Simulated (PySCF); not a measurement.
Gas-phase reaction: 2 WOCl₄ + O₂ ⇌ 2 WO₂Cl₂ + 4 Cl

Energies from PySCF, thermal terms from the rigid-rotor harmonic-oscillator model, ideal gas at 1 bar. † marks an energy on the PBE0/def2-TZVP geometry and frequencies. MP2 freezes the core. Open shells (unrestricted): O₂ (multiplicity 3), Cl (multiplicity 2, electronic degeneracy 6); the rest are closed-shell singlets. Spin-orbit splitting is ignored; it lowers the true energy and changes the entropy of Cl. W: scalar-relativistic def2 core potential, no spin-orbit coupling. MP2 isn't extrapolated to the basis-set limit; its ΔH°(298 K) is 329.0 kJ in def2-SVP and 416.5 kJ in def2-TZVPP. The harmonic model lacks anharmonicity and excited electronic states, which grow with temperature; levels with a mode under 35 cm⁻¹ are left out. Soft modes under 120 cm⁻¹ make the harmonic entropy rough for WOCl₄, WO₂Cl₂.

```csv
level,"ΔE electronic, kJ","ΔH°(298 K), kJ","ΔS°(298 K), J/K","ΔG°(1200 K), kJ"
BLYP/def2-TZVP†,407,404,378,-48
HF/def2-TZVP†,174,170,378,-281
MP2/def2-TZVPP†,420,416,378,-35
PBE/def2-TZVP†,520,516,378,64
PBE0/def2-SVP†,501,497,378,46
ωB97X-V/def2-TZVP†,464,460,378,8
```
ΔH° is lowest at HF/def2-TZVP† and highest at PBE/def2-TZVP†. No reference value is set beside these.
